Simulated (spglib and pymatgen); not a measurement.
Space group P6₃/mmc (No. 194); a = 8.417 Å, b = 8.417 Å, c = 5.089 Å, α = 90.00°, β = 90.00°, γ = 120.00°

```
atom  site  symmetry       x       y       z
----  ----  --------  ------  ------  ------
V       6h       mm2  0.1564  0.3128  0.2500
V       6g     .2/m.  0.5000  0.5000  0.5000
Ga      2a      -3m.  0.0000  0.0000  0.0000
Ga      6h       mm2  0.4066  0.2033  0.2500
Ga      2c      -6m2  0.3333  0.6667  0.2500
```

List the spots of the zero-order Laue zone for the beam along [1 -1 0].

one of each Friedel pair, out to 0.95 1/Å (kinematic intensities, thin crystal, no double diffraction; above 0.5 % of the strongest):

| hkl | g (1/Å) | d (Å) | I (%) |
|---|---|---|---|
| 110 | 0.238 | 4.209 | 1.3 |
| 002 | 0.393 | 2.545 | 15 |
| 220 | 0.475 | 2.104 | 100 |
| 222 | 0.617 | 1.622 | 1.2 |
| 2 2 -2 | 0.617 | 1.622 | 1.2 |
| 330 | 0.713 | 1.403 | 3.3 |
| 004 | 0.786 | 1.272 | 51 |
| 332 | 0.814 | 1.229 | 2.2 |
| 3 3 -2 | 0.814 | 1.229 | 2.2 |
| 224 | 0.918 | 1.089 | 24 |
| 2 2 -4 | 0.918 | 1.089 | 24 |
| 440 | 0.950 | 1.052 | 11 |

Coordinates from mp-571557 of the Materials Project (computed, not measured). Worked out with spglib and pymatgen to 0.01 Å.
